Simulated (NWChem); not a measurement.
```csv
,SMILES,formula,geometry optimised at
A,C#C[SiH2]C#C,C4H4Si,B3LYP/6-31G* (spherical d)
B,CC1=CO[SiH2]1,C3H6OSi,B3LYP/6-31G* (spherical d)
C,F[SiH2]C1CC1,C3H7FSi,PBE0/def2-SVP
D,F[Si@@H]([SiH2]F)Cl,Si2H3ClF2,PBE0/def2-SVP
```

### Question
Rank by dipole moment, lowest first, as NWChem gives it at B3LYP/aug-pcseg-1. Flexible species stand in one conformer each, which need not be the lowest.

### Answer
A (0.57 D), B (1.73 D), C (2.10 D), D (2.55 D)
